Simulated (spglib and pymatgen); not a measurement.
Space group P6₃/mcm (No. 193); a = b = 8.524 Å, c = 5.798 Å, α = β = 90.00°, γ = 120.00°

| atom | site | symmetry | x | y | z |
|---|---|---|---|---|---|
| Zr | 4d | 3.2 | 0.3333 | 0.6667 | 0.0000 |
| Zr | 6g | m2m | 0.2493 | 0.2493 | 0.7500 |
| Sn | 6g | m2m | 0.3909 | 0.3909 | 0.2500 |

**Question.** List all atoms of the conventional cell.

**Answer.** 16 atoms, in fractional coordinates:

```tsv
atom	x	y	z
Zr	0.3333	0.6667	0.0000
Zr	0.3333	0.6667	0.5000
Zr	0.6667	0.3333	0.0000
Zr	0.6667	0.3333	0.5000
Zr	0.0000	0.2493	0.2500
Zr	0.0000	0.7507	0.7500
Zr	0.2493	0.0000	0.2500
Zr	0.2493	0.2493	0.7500
Zr	0.7507	0.0000	0.7500
Zr	0.7507	0.7507	0.2500
Sn	0.0000	0.3909	0.7500
Sn	0.0000	0.6091	0.2500
Sn	0.3909	0.0000	0.7500
Sn	0.3909	0.3909	0.2500
Sn	0.6091	0.0000	0.2500
Sn	0.6091	0.6091	0.7500
```

Coordinates from mp-510522 of the Materials Project (computed, not measured). Worked out with spglib and pymatgen to 0.01 Å.
